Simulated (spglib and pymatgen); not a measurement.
## In₇Pd₃: one structure

Here is the system:

```xyz
20
Lattice="-4.7584 4.7584 4.7584 4.7584 -4.7584 4.7584 4.7584 4.7584 -4.7584" Properties=species:S:1:pos:R:3 pbc="T T T"
In     4.7584     0.0000     2.3792
In     0.0000     4.7584     2.3792
In     2.3792     4.7584     0.0000
In     2.3792     0.0000     4.7584
In     0.0000     2.3792     4.7584
In     4.7584     2.3792     0.0000
In     1.5393     1.5393     7.9775
In     3.2191     3.2191    -3.2191
In     3.2191    -3.2191     3.2191
In     6.2977     3.2191    -3.2191
In     3.2191     3.2191     3.2191
In     1.5393     1.5393     1.5393
In    -3.2191     3.2191     3.2191
In     3.2191     6.2977    -3.2191
Pd     0.0000     0.0000     6.2014
Pd     0.0000     0.0000     3.3154
Pd     6.2014     0.0000     0.0000
Pd     3.3154     0.0000     0.0000
Pd     0.0000     6.2014     0.0000
Pd     0.0000     3.3154     0.0000
```

Q: Find the space group, the conventional cell and the occupied Wyckoff positions.

A: Cubic, point group m-3m, Pearson symbol cI40; the primitive cell holds 20 atoms. Sites, in one of the equivalent choices of origin:

Space group Im-3m (No. 229); a = 9.5168 Å, b = 9.5168 Å, c = 9.5168 Å, α = 90.00°, β = 90.00°, γ = 90.00°

```tsv
atom	site	symmetry	x	y	z
In	12d	-4m.2	0.0000	0.2500	0.5000
In	16f	.3m	0.1618	0.1618	0.1618
Pd	12e	4m.m	0.0000	0.0000	0.3484
```

Coordinates from mp-568655 of the Materials Project (computed, not measured). (spglib and pymatgen; tolerance 0.01 Å.)
